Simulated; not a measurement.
Bond stretch in SMILES C#C (C2H2). The C1–H4 bond (C1 also carries C; H4 carries nothing else) is stretched with both fragments frozen at the PBE0/def2-TZVP optimised geometry.

UCCSD(T) = CCSD(T) on UHF/cc-pVTZ, frozen core; MRCISD+Q = FIC MRCISD+Q on CASSCF(10,10)/cc-pVTZ, frozen core.

Energies relative to the lowest point of each curve near equilibrium, in kJ/mol:

```
R / Å  UCCSD(T)
-----  --------
0.80      231.6
0.91       61.6
0.99       12.0
1.02        3.9
1.06        0.0
1.10        2.4
1.61      237.3
1.76      318.3
1.94      403.0
2.12      471.0
2.61      561.4
2.93      573.6
```

Question: What does MRCISD+Q give at the same points?

Answer: 0.80: 231.1; 0.91: 61.3; 0.99: 11.8; 1.02: 3.8; 1.06: 0.0; 1.10: 2.5; 1.61: 237.1; 1.76: 312.5; 1.94: 389.9; 2.12: 450.8; 2.61: 541.1; 2.93: 561.8 (kJ/mol).

The unrestricted determinant behind UCCSD(T) is spin-contaminated at 1.61 to 3.71 Å (<S²> up to 1.3, against 0.00 for a pure singlet).
